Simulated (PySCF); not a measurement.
Gas-phase reaction: TaCl₅ + NH₃ ⇌ TaCl₃NH + 2 Cl + 2 H

Method: PySCF energies plus ideal-gas RRHO corrections (1 bar). † marks an energy on the PBE0/def2-TZVP geometry and frequencies; other levels use their own. MP2 freezes the core. Open shells (unrestricted): Cl (multiplicity 2), H (multiplicity 2); the rest are closed-shell singlets. Spin-orbit splitting is ignored; it lowers the true energy and changes the entropy of Cl. B3LYP is the form with VWN-RPA correlation. Ta: scalar-relativistic def2 core potential, no spin-orbit coupling. TaCl₃NH: computed as isolated molecules; such fragments, hydroxides, amides, oligomers or adducts are transient or little studied in the gas. MP2 isn't extrapolated to the basis-set limit.

```tsv
level	ΔH°(298 K), kJ
B3LYP/def2-TZVP†	…
HF/def2-TZVP†	719
MP2/def2-TZVPP†	…
PBE/def2-SVP	…
PBE0/def2-QZVP†	991
PBE0/def2-SVP†	971
PBE0/def2-TZVP	…
LDA/def2-TZVP†	1149
ωB97M-V/def2-TZVP†	1000
```

Problem. Fill in the missing entries.

Solution. 
- B3LYP/def2-TZVP†, ΔH°(298 K), kJ: 965
- MP2/def2-TZVPP†, ΔH°(298 K), kJ: 965
- PBE/def2-SVP, ΔH°(298 K), kJ: 990
- PBE0/def2-TZVP, ΔH°(298 K), kJ: 982
